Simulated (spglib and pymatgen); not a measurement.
Space group Imma (No. 74); a = 7.312 Å, b = 7.431 Å, c = 10.635 Å, α = β = γ = 90.00°

```tsv
atom	site	symmetry	x	y	z
Cs	4e	mm2	0.0000	0.7500	0.1220
Cr	4b	2/m..	0.0000	0.0000	0.5000
Cu	4c	.2/m.	0.2500	0.2500	0.2500
F	4e	mm2	0.0000	0.2500	0.5623
F	4e	mm2	0.0000	0.2500	0.1827
F	16j	1	0.3084	0.0484	0.1213
```

Question: Expand the sites to the full conventional cell.

Answer: 36 atoms, in fractional coordinates:

```csv
atom,x,y,z
Cs,0.0000,0.2500,0.8780
Cs,0.0000,0.7500,0.1220
Cs,0.5000,0.2500,0.6220
Cs,0.5000,0.7500,0.3780
Cr,0.0000,0.0000,0.5000
Cr,0.0000,0.5000,0.5000
Cr,0.5000,0.0000,0.0000
Cr,0.5000,0.5000,0.0000
Cu,0.2500,0.2500,0.2500
Cu,0.2500,0.7500,0.7500
Cu,0.7500,0.2500,0.2500
Cu,0.7500,0.7500,0.7500
F,0.0000,0.2500,0.5623
F,0.0000,0.7500,0.4377
F,0.5000,0.2500,0.9377
F,0.5000,0.7500,0.0623
F,0.0000,0.2500,0.1827
F,0.0000,0.7500,0.8173
F,0.5000,0.2500,0.3173
F,0.5000,0.7500,0.6827
F,0.1916,0.0484,0.3787
F,0.1916,0.4516,0.3787
F,0.1916,0.5484,0.6213
F,0.1916,0.9516,0.6213
F,0.3084,0.0484,0.1213
F,0.3084,0.4516,0.1213
F,0.3084,0.5484,0.8787
F,0.3084,0.9516,0.8787
F,0.6916,0.0484,0.1213
F,0.6916,0.4516,0.1213
F,0.6916,0.5484,0.8787
F,0.6916,0.9516,0.8787
F,0.8084,0.0484,0.3787
F,0.8084,0.4516,0.3787
F,0.8084,0.5484,0.6213
F,0.8084,0.9516,0.6213
```

The structure is the DFT-relaxed one (GGA, GGA+U or r2SCAN) of Materials Project entry mp-1228892. Worked out with spglib and pymatgen to 0.01 Å.
